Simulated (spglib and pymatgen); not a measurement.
```
CELL_PARAMETERS angstrom
      3.48439     0.00000     0.00000
     -1.74219     3.01757     0.00000
      0.00000     0.00000    11.39459
ATOMIC_POSITIONS crystal
  Na 0.66667 0.33333 0.89389
  Na 0.33333 0.66667 0.39389
  Tl 0.33333 0.66667 0.11572
  Tl 0.66667 0.33333 0.61572
  O  0.00000 0.00000 0.99040
  O  0.00000 0.00000 0.49040
```

Task: Compute the reciprocal basis b1, b2, b3 (a_i·b_j = 2π δ_ij).

Result: rows in 1/Å:
```
1.8032  1.0411  0.0000
0.0000  2.0822  0.0000
0.0000  0.0000  0.5514
```

Zone volume 2.070 Å⁻³.

Task: How many irreducible k-points remain of a Γ-centred 7×7×2 mesh, with time reversal?

Result: 16 of 98.

Coordinates from mp-1220867 of the Materials Project (computed, not measured). Worked out with spglib and pymatgen to 0.01 Å.
